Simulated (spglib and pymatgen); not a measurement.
Pr(BOs)₄ structure problem

Space group P4₂/n, origin choice 1 (No. 86); a = b = 7.630 Å, c = 4.009 Å, α = β = γ = 90.00°

| atom | site | symmetry | x | y | z |
|---|---|---|---|---|---|
| Pr | 2a | -4.. | 0.0000 | 0.0000 | 0.0000 |
| B | 8g | 1 | 0.3347 | 0.2170 | 0.1108 |
| Os | 8g | 1 | 0.6063 | 0.1459 | 0.1115 |

**Question.** Which lines does a powder of this crystal give with Mo Kα radiation (λ = 0.71073 Å)?

**Answer.** Simulated powder pattern, Mo Kα, λ = 0.71073 Å (kinematic, ideal powder, no thermal factors, no anomalous dispersion; the 30 strongest lines at most, above 1 %, up to 2θ = 45°):

```tsv
2θ (°)	d (Å)	I/Imax (%)	hkl
7.55	5.395	33	(110)
12.68	3.218	20	(111)
15.72	2.599	100	(121)+(211)
16.94	2.413	60	(310)+(130)
18.27	2.238	34	(221)
19.80	2.067	19	(131)+(311)
21.12	1.939	32	(102)
21.47	1.908	15	(400)
21.89	1.872	28	(321)+(231)
24.04	1.706	11	(240)+(420)
24.42	1.680	4.6	(141)+(411)
26.09	1.574	17	(302)
26.65	1.542	4.9	(312)+(132)
27.48	1.496	10	(510)+(150)
28.86	1.426	15	(501)+(431)
30.30	1.360	22	(412)+(142)
30.55	1.349	10	(440)
30.85	1.336	8.9	(251)+(521)
31.52	1.309	5.0	(350)+(530)
33.20	1.244	6.5	(531)+(351)
34.04	1.214	18	(342)+(502)
34.52	1.198	10	(223)
34.54	1.197	6.2	(161)+(611)
35.39	1.169	6.4	(133)+(313)
35.77	1.157	4.6	(252)+(522)
35.83	1.155	6.1	(261)+(621)
36.66	1.130	4.5	(233)+(323)
37.90	1.094	9.0	(631)+(361)
40.60	1.024	5.3	(452)+(542)
43.97	0.949	5.2	(561)+(651)
```

Coordinates from mp-1188588 of the Materials Project (computed, not measured). Analysis: spglib and pymatgen, 0.01 Å.
